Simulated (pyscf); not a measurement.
This saddle point was located with ωB97X-D3(BJ)/def2-SVP in PySCF.

```xyz
9

Se     0.3620     2.0879    -0.4205
Ge     0.1016    -0.1509     0.1405
H      1.7768     2.1393    -0.0177
H     -0.7401    -0.9017     1.5676
H     -0.0860    -1.2347    -0.9196
H      1.3937    -0.4358     0.9579
Se    -2.5966     0.3084    -0.1090
H     -1.5383    -0.5853     1.1489
H     -2.5910     1.4973     0.7515
```
Charge 0, spin multiplicity 1.

Surface: singlet, charge 0. Lowest wavenumbers (cm⁻¹): 1401i, 95, 162, 190, 300.

### Question
Name the species on either side of this saddle.

### Answer
H₃Ge–SeH + H₂Se <-> HSe–GeH₂–SeH + H₂, a four-centre exchange read from left to right: Ge–H, H–Se broken and Ge–Se, H–H formed. At ωB97M-D3(BJ)/def2-TZVP it lies +205.5 kJ/mol from the left side and +242.4 kJ/mol from the right (each side as separated species at their lowest minima found). This is the saddle that the search found; another between the same sides may lie lower. Elements up to Kr have no core potential and no relativistic terms here.
